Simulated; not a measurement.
Input file for the program: R-BLYP/def2-TZVPP on C2H6O2 (SMILES OCCO).

Input for the program:
```yaml
crystal:
  periodic: [false, false, false]
  atoms:
    - {symbol: O, position_ang: [1.64027098, -0.26231087, 0.42735910]}
    - {symbol: C, position_ang: [0.66828241, 0.50993417, -0.25368384]}
    - {symbol: C, position_ang: [-0.72770765, 0.23471321, 0.27134852]}
    - {symbol: O, position_ang: [-1.04955652, -1.15401607, 0.16152312]}
    - {symbol: H, position_ang: [1.27679090, -1.15336137, 0.51324048]}
    - {symbol: H, position_ang: [0.69965681, 0.31082414, -1.33616640]}
    - {symbol: H, position_ang: [0.92632522, 1.56044713, -0.10326638]}
    - {symbol: H, position_ang: [-0.77492196, 0.46100145, 1.33709088]}
    - {symbol: H, position_ang: [-1.46432304, 0.85710213, -0.24955739]}
    - {symbol: H, position_ang: [-1.19481715, -1.36433390, -0.76788807]}
basis:
  gaussian:
    orbitals: def2-TZVPP
hamiltonian:
  xc: {name: BLYP}
scf: {lower_state_search: off}
```

The head of its log:

```
WARN dft: RAYON_NUM_THREADS=2 ignored (pool sized by the plan → 2); use --threads N
Functional definition: BLYP
these checks for a lower state are left out or cut short: stability, starts, cluster_reference, orbital_swaps, neighbouring_geometries, increment
integrals: 0.09 GiB planned
1016 factors; their error is unknown
mean field: 0.85 GiB planned
mean field evaluation 1: about -6254.1919 eV, gradient 8.0e1 eV
mean field evaluation 2: about -6218.5912 eV, gradient 1.5e2 eV
```

Problem. What total energy does the run end on?

Solution. -230.2850 hartree.
